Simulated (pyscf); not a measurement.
9 silicon, germanium or tin steps of one kind (substitution at C, radical): barrier in kcal/mol, from the separated reactants or the lowest minimum found. PySCF, gas phase, ωB97X-D3(BJ)/def2-SVP geometries. Functionals in def2-TZVP; the last column is ωB97M-D3(BJ)/def2-TZVP. Rows were drawn at random from the steps of this kind and element class whose saddle was verified and whose references are stable.

```tsv
step	PBE	PBE0-D3(BJ)	B3LYP-D3(BJ)	ωB97M-D3(BJ)
H₃C–CH₂–SiH₃ + CH₃• → H₃C–CH₃ + •H₂C–SiH₃	38.1	43.3	42.9	46.7
H₃C–Cl + H₃C–SiH₂• → H₃C–SiH₂–CH₃ + Cl•	10.8	13.5	12.3	16.2
Cl–CH₂–GeH₃ + H• → H₃C–GeH₃ + Cl•	9.8	12.6	10.7	15.9
H₃C–O–Si(CH₃)(O–CH₃)–O–CH₃ + H• -> CH₄ + H₃C–O–Si(CH₃)(O•)–O–CH₃	19.7	25.5	23.3	28.6
H₃Si–CH₂–GeH₃ + H• → SiH₃• + H₃C–GeH₃	18.6	22.5	22.0	26.7
H₃C–SiH(O–SiH₃)–O–SiH₃ + H• -> H₃Si–O–SiH•–O–SiH₃ + CH₄	___	28.4	27.2	32.8
H₃Si–CH₂–GeH₃ + H• → H₃C–SiH₃ + GeH₃•	11.6	15.1	13.7	18.4
H₃C–CH₂–SiH₃ + CH₃• → H₃C–CH₂–CH₃ + SiH₃•	33.3	38.3	39.7	42.9
H₃C–CH₂–O–SiH₃ + H• → H₃C–CH₃ + •O–SiH₃	___	30.6	28.4	33.8
```

**Question.** Some entries are withheld; supply them.

**Answer.** 
- H₃C–SiH(O–SiH₃)–O–SiH₃ + H• -> H₃Si–O–SiH•–O–SiH₃ + CH₄, PBE: 23.7
- H₃C–CH₂–O–SiH₃ + H• → H₃C–CH₃ + •O–SiH₃, PBE: 24.2

Differences from the last column (kcal/mol): PBE: mean -8.0, median -8.6, mean size 8.0, lower in 9 of 9; PBE0-D3(BJ): mean -3.6, median -3.2, mean size 3.6, lower in 9 of 9; B3LYP-D3(BJ): mean -4.6, median -4.7, mean size 4.6, lower in 9 of 9. PBE is closest for row 2 (5.3 kcal/mol apart) and farthest for row 8 (9.6 kcal/mol). PBE, r²SCAN and M06-2X carry no added dispersion term. The last column is a level with limits of its own. Each barrier is that of the saddle found. Left out: the spin-orbit lowering of Cl. Elements up to Kr have no core potential and no relativistic terms here.
